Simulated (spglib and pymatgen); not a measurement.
TbPS: one structure

Space group Pnma (No. 62); a = 5.3863 Å, b = 5.3476 Å, c = 16.7581 Å, α = 90.00°, β = 90.00°, γ = 90.00°

```json
[
 {"atom": "Tb", "site": "4c", "symmetry": ".m.", "x": "0.0164", "y": "0.7500", "z": "0.1381"},
 {"atom": "Tb", "site": "4c", "symmetry": ".m.", "x": "0.0147", "y": "0.2500", "z": "0.3531"},
 {"atom": "P", "site": "8d", "symmetry": "1", "x": "0.2969", "y": "0.0400", "z": "0.0028"},
 {"atom": "S", "site": "4c", "symmetry": ".m.", "x": "0.0150", "y": "0.7500", "z": "0.3111"},
 {"atom": "S", "site": "4c", "symmetry": ".m.", "x": "0.0110", "y": "0.2500", "z": "0.1839"}
]
```

Question: List the spots of the zero-order Laue zone for the beam along [110].

Answer: one of each Friedel pair, out to 0.53 1/Å (kinematic intensities, thin crystal, no double diffraction; above 0.5 % of the strongest):

| hkl | g (1/Å) | d (Å) | I (%) |
|---|---|---|---|
| 002 | 0.119 | 8.379 | 1.3 |
| 004 | 0.239 | 4.190 | 21 |
| 1 -1 2 | 0.289 | 3.457 | 31 |
| 1 -1 -2 | 0.289 | 3.457 | 31 |
| 1 -1 3 | 0.319 | 3.139 | 1.6 |
| 1 -1 -3 | 0.319 | 3.139 | 1.6 |
| 006 | 0.358 | 2.793 | 100 |
| 1 -1 5 | 0.398 | 2.512 | 1.1 |
| 1 -1 -5 | 0.398 | 2.512 | 1.1 |
| 1 -1 6 | 0.445 | 2.249 | 44 |
| 1 -1 -6 | 0.445 | 2.249 | 44 |
| 008 | 0.477 | 2.095 | 12 |
| 2 -2 0 | 0.527 | 1.897 | 82 |
| 2 -2 1 | 0.530 | 1.885 | 1.4 |
| 2 -2 -1 | 0.530 | 1.885 | 1.4 |

Coordinates from mp-1190952 of the Materials Project (computed, not measured). Analysis: spglib and pymatgen, 0.01 Å.
